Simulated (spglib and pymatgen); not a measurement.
Space group P-1 (No. 2); a = 7.464 Å, b = 7.465 Å, c = 13.041 Å, α = 79.07°, β = 84.54°, γ = 60.12°

```csv
atom,site,symmetry,x,y,z
Tm,2i,1,0.1683,0.4375,0.1925
Tm,2i,1,0.4988,0.7672,0.1925
Al,2i,1,0.8337,0.4823,0.0554
Al,2i,1,0.8325,0.0209,0.4386
Al,2i,1,0.1666,0.3534,0.4409
Al,2i,1,0.1655,0.6170,0.6716
Al,2i,1,0.5065,0.0565,0.3283
Al,2i,1,0.1599,0.7306,0.3296
Al,2i,1,0.4994,0.1478,0.0555
Al,2i,1,0.1677,0.8168,0.0470
Al,2i,1,0.4996,0.3139,0.5589
Al,2i,1,0.1640,0.1023,0.8169
Al,2i,1,0.6307,0.3079,0.1844
Al,2i,1,0.0420,0.1031,0.1836
Pt,2i,1,0.4914,0.3886,0.3607
Pt,2i,1,0.1716,0.1716,0.0002
Pt,2i,1,0.1668,0.2955,0.6392
Pt,2i,1,0.1750,0.0461,0.3622
Pt,1e,-1,0.5000,0.5000,0.0000
```

Q: Generate every atomic position in the conventional cell.

A: 37 atoms, in fractional coordinates:

```json
[
 {"atom": "Tm", "x": "0.1683", "y": "0.4375", "z": "0.1925"},
 {"atom": "Tm", "x": "0.8317", "y": "0.5625", "z": "0.8075"},
 {"atom": "Tm", "x": "0.4988", "y": "0.7672", "z": "0.1925"},
 {"atom": "Tm", "x": "0.5012", "y": "0.2328", "z": "0.8075"},
 {"atom": "Al", "x": "0.1663", "y": "0.5177", "z": "0.9446"},
 {"atom": "Al", "x": "0.8337", "y": "0.4823", "z": "0.0554"},
 {"atom": "Al", "x": "0.1675", "y": "0.9791", "z": "0.5614"},
 {"atom": "Al", "x": "0.8325", "y": "0.0209", "z": "0.4386"},
 {"atom": "Al", "x": "0.1667", "y": "0.3534", "z": "0.4409"},
 {"atom": "Al", "x": "0.8333", "y": "0.6466", "z": "0.5591"},
 {"atom": "Al", "x": "0.1655", "y": "0.6170", "z": "0.6716"},
 {"atom": "Al", "x": "0.8345", "y": "0.3830", "z": "0.3284"},
 {"atom": "Al", "x": "0.4935", "y": "0.9435", "z": "0.6717"},
 {"atom": "Al", "x": "0.5065", "y": "0.0565", "z": "0.3283"},
 {"atom": "Al", "x": "0.1599", "y": "0.7306", "z": "0.3296"},
 {"atom": "Al", "x": "0.8401", "y": "0.2694", "z": "0.6704"},
 {"atom": "Al", "x": "0.4994", "y": "0.1478", "z": "0.0555"},
 {"atom": "Al", "x": "0.5006", "y": "0.8522", "z": "0.9445"},
 {"atom": "Al", "x": "0.1677", "y": "0.8168", "z": "0.0470"},
 {"atom": "Al", "x": "0.8323", "y": "0.1832", "z": "0.9530"},
 {"atom": "Al", "x": "0.4996", "y": "0.3139", "z": "0.5589"},
 {"atom": "Al", "x": "0.5004", "y": "0.6861", "z": "0.4411"},
 {"atom": "Al", "x": "0.1640", "y": "0.1023", "z": "0.8169"},
 {"atom": "Al", "x": "0.8360", "y": "0.8977", "z": "0.1831"},
 {"atom": "Al", "x": "0.3693", "y": "0.6921", "z": "0.8156"},
 {"atom": "Al", "x": "0.6307", "y": "0.3079", "z": "0.1844"},
 {"atom": "Al", "x": "0.0420", "y": "0.1031", "z": "0.1836"},
 {"atom": "Al", "x": "0.9580", "y": "0.8969", "z": "0.8164"},
 {"atom": "Pt", "x": "0.4914", "y": "0.3886", "z": "0.3607"},
 {"atom": "Pt", "x": "0.5086", "y": "0.6114", "z": "0.6393"},
 {"atom": "Pt", "x": "0.1716", "y": "0.1716", "z": "0.0002"},
 {"atom": "Pt", "x": "0.8284", "y": "0.8284", "z": "0.9998"},
 {"atom": "Pt", "x": "0.1668", "y": "0.2955", "z": "0.6392"},
 {"atom": "Pt", "x": "0.8332", "y": "0.7045", "z": "0.3608"},
 {"atom": "Pt", "x": "0.1750", "y": "0.0461", "z": "0.3622"},
 {"atom": "Pt", "x": "0.8250", "y": "0.9539", "z": "0.6378"},
 {"atom": "Pt", "x": "0.5000", "y": "0.5000", "z": "0.0000"}
]
```

The structure is the DFT-relaxed one (GGA, GGA+U or r2SCAN) of Materials Project entry mp-1207999. (spglib and pymatgen; tolerance 0.01 Å.)
